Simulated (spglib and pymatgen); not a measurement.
```
CELL_PARAMETERS angstrom
      2.10348     1.21444     9.87146
     -2.10348     1.21444     9.87146
      0.00000    -2.42889     9.87146
ATOMIC_POSITIONS crystal
  Ge 0.59782 0.59782 0.59782
  Sb 0.39770 0.39770 0.39770
  Te 0.99835 0.99835 0.99835
  Te 0.79257 0.79257 0.79257
  Te 0.21354 0.21354 0.21354
```

### Question
Compute the reciprocal basis b1, b2, b3 (a_i·b_j = 2π δ_ij).

### Answer
rows in 1/Å:
```
 1.4935   0.8623   0.2122
-1.4935   0.8623   0.2122
 0.0000  -1.7246   0.2122
```

Zone volume 1.639 Å⁻³.

### Question
How many irreducible k-points remain of a Γ-centred 10×10×10 mesh, with time reversal?

### Answer
116 of 1000.

Coordinates from mp-1224339 of the Materials Project (computed, not measured). Analysis: spglib and pymatgen, 0.01 Å.
